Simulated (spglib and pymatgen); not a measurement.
```cif
data_As18O72Rb6Zr12
_chemical_formula_sum 'Rb6 Zr12 As18 O72'
_space_group_name_H-M_alt 'R-3c :H'
_space_group_IT_number 167
_space_group_name_Hall '-R 3 2"c'
_cell_length_a 9.15421
_cell_length_b 9.15421
_cell_length_c 25.61116
_cell_angle_alpha 90.000
_cell_angle_beta 90.000
_cell_angle_gamma 120.000
loop_
_atom_site_label
_atom_site_type_symbol
_atom_site_symmetry_multiplicity
_atom_site_Wyckoff_symbol
_atom_site_fract_x
_atom_site_fract_y
_atom_site_fract_z
_atom_site_occupancy
Rb1 Rb 6 b 0.00000 0.00000 0.00000 1
Zr1 Zr 12 c 0.00000 0.00000 0.15031 1
As1 As 18 e 0.28116 0.28116 0.75000 1
O1 O 36 f 0.06321 0.21137 0.19754 1
O2 O 36 f 0.19390 0.16561 0.09975 1
```

### Question
Decompose the zone-centre vibrations into irreducible representations and say which are IR or Raman active.

### Answer
Point group -3m, 36 atoms in the primitive cell, 108 modes. Γ = 8A1g + 9A2g + 17Eg + 9A1u + 10A2u + 19Eu. Acoustic: A2u + Eu. IR active: 9A2u + 18Eu. Raman active: 8A1g + 17Eg. Silent: 9A2g + 9A1u. (Labels as in phonopy's character tables, standard setting.)

Structure: Materials Project mp-1194730, relaxed with DFT. Analysis: spglib and pymatgen, 0.01 Å.
